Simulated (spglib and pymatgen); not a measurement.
## Nd3(Al3Os)4: a form to analyse

Nd3(Al3Os)4: hexagonal, a = 8.8602 Å, b = 8.8602 Å, c = 9.6542 Å, α = 90.00°, β = 90.00°, γ = 120.00°.

Task: Compute d for (013) and (320) and their interplanar angle.

Result: d(013) = 2.968 Å, d(320) = 1.760 Å, angle between normals 71.9°; both lie in the zone [-2 3 -1].

Task: Compute d for (320) and (3 2 -2) and their interplanar angle.

Result: d(320) = 1.760 Å, d(3 2 -2) = 1.654 Å, angle between normals 20.0°; both lie in the zone [-2 3 0].

Task: Give the spacings of the planes (0 -1 1) and (-2 0 3) and the angle between them.

Result: d(0 -1 1) = 6.007 Å, d(-2 0 3) = 2.466 Å, angle between normals 43.3°; both lie in the zone [-3 -2 -2].

The structure is the DFT-relaxed one (GGA, GGA+U or r2SCAN) of Materials Project entry mp-1209972. Worked out with spglib and pymatgen to 0.01 Å.
